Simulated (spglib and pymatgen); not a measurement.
**MnCoSn₄ in I422**

Space group I422 (No. 97); a = b = 6.5592 Å, c = 5.4207 Å, α = β = γ = 90.00°

```
atom  site  symmetry       x       y       z
----  ----  --------  ------  ------  ------
Mn      2b       422  0.0000  0.0000  0.5000
Co      2a       422  0.0000  0.0000  0.0000
Sn      8j       ..2  0.3360  0.1640  0.2500
```

What layers does a cut along (110) meet, and what is the surface unit cell?

Surface mesh 5.372 Å × 5.372 Å, angle 119.4°, area 25.14 Å². The stacking repeats (up to a lateral shift) every 4.638 Å. Layers (atoms within 0.1 Å grouped), per mesh:

| layer | height (Å) | atoms | gap to next (Å) |
|---|---|---|---|
| 1 | 0.00 | Sn2 | 1.52 |
| 2 | 1.52 | Sn | 0.80 |
| 3 | 2.32 | Co Mn | 0.80 |
| 4 | 3.12 | Sn | 1.52 |

Structure: Materials Project mp-1221689, relaxed with DFT. Worked out with spglib and pymatgen to 0.01 Å.
